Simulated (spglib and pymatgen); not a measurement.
# Tb(CoB)₄ in P4₂/nmc

Space group P4₂/nmc, origin choice 1 (No. 137); a = b = 5.0004 Å, c = 6.9782 Å, α = β = γ = 90.00°

| atom | site | symmetry | x | y | z |
|---|---|---|---|---|---|
| Tb | 2a | -4m2 | 0.0000 | 0.0000 | 0.0000 |
| Co | 8g | .m. | 0.0000 | 0.2455 | 0.3631 |
| B | 8g | .m. | 0.3257 | 0.0000 | 0.3420 |

Question: Describe the stacking of atomic layers parallel to (100) and the surface mesh of an ideal cut.

Answer: Surface mesh 5.000 Å × 6.978 Å, angle 90.0°, area 34.89 Å². The stacking repeats (up to a lateral shift) every 5.000 Å. Layers (atoms within 0.1 Å grouped), per mesh:

| layer | height (Å) | atoms | gap to next (Å) |
|---|---|---|---|
| 1 | 0.00 | B | 0.38 |
| 2 | 0.38 | Co2 | 0.38 |
| 3 | 0.76 | B | 0.87 |
| 4 | 1.63 | B2 Co2 Tb | 0.87 |
| 5 | 2.50 | B | 0.38 |
| 6 | 2.88 | Co2 | 0.38 |
| 7 | 3.26 | B | 0.87 |
| 8 | 4.13 | B2 Co2 Tb | 0.87 |

The structure is the DFT-relaxed one (GGA, GGA+U or r2SCAN) of Materials Project entry mp-1106036. Analysis: spglib and pymatgen, 0.01 Å.
